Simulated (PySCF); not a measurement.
Gas-phase reaction: 4 ZrCl₃OH + 2 HO₂ ⇌ 3 ZrCl₂(OH)₂ + ZrO₂ + 3 Cl₂

Computed with PySCF and rigid-rotor harmonic-oscillator thermochemistry at 1 bar. S°(298 K) at PBE0/def2-TZVP differs from the NASA 1993 table for ZrO₂ (-6 J/mol/K); whether the harmonic model or the table's entry is off was not settled. † marks an energy on the PBE0/def2-TZVP geometry and frequencies; other levels use their own. MP2 and CCSD(T) freeze the core. Open shells (unrestricted): HO₂ (multiplicity 2); the rest are closed-shell singlets. Zr: scalar-relativistic def2 core potential, no spin-orbit coupling. ZrCl₃OH, ZrCl₂(OH)₂: computed as isolated molecules; such fragments, hydroxides, amides, oligomers or adducts are transient or little studied in the gas. MP2 isn't extrapolated to the basis-set limit; its ΔH°(298 K) is 341.7 kJ in def2-SVP and 246.4 kJ in def2-TZVPP. CCSD(T) isn't extrapolated to the basis-set limit; its ΔH°(298 K) is 438.1 kJ in def2-SVP and 352.2 kJ in def2-TZVPP. The harmonic model lacks anharmonicity and excited electronic states, which grow with temperature; levels with a mode under 35 cm⁻¹ are left out. Soft modes under 120 cm⁻¹ make the harmonic entropy rough for ZrCl₃OH, ZrCl₂(OH)₂. Warning, large T1 diagnostic: ZrO₂ (CCSD(T)/def2-SVP†).

ΔH° and ΔS° at 298 K: CCSD(T)/def2-SVP† 438 kJ, 120 J/K; M06-2X/def2-TZVP† 359 kJ, 120 J/K; MP2/def2-SVP† 342 kJ, 120 J/K; MP2/def2-TZVPP† 246 kJ, 120 J/K; PBE/def2-SVP 419 kJ, 114 J/K.

Q: With the heat capacities included, give log10 K (1 bar) at 800, 1200, 1400, 1800, 2000 K from CCSD(T)/def2-SVP†, M06-2X/def2-TZVP†, MP2/def2-SVP†, MP2/def2-TZVPP†, PBE/def2-SVP.

A: 
```
T (K)  CCSD(T)/def2-SVP†  M06-2X/def2-TZVP†  MP2/def2-SVP†  MP2/def2-TZVPP†  PBE/def2-SVP
-----  -----------------  -----------------  -------------  ---------------  ------------
800                -22.2              -17.1          -15.9             -9.7         -21.3
1200               -12.7               -9.2           -8.5             -4.3         -12.2
1400                -9.9               -7.0           -6.3             -2.8          -9.5
1800                -6.3               -4.0           -3.5             -0.7          -6.1
2000                -5.0               -2.9           -2.5              0.0          -4.9
```
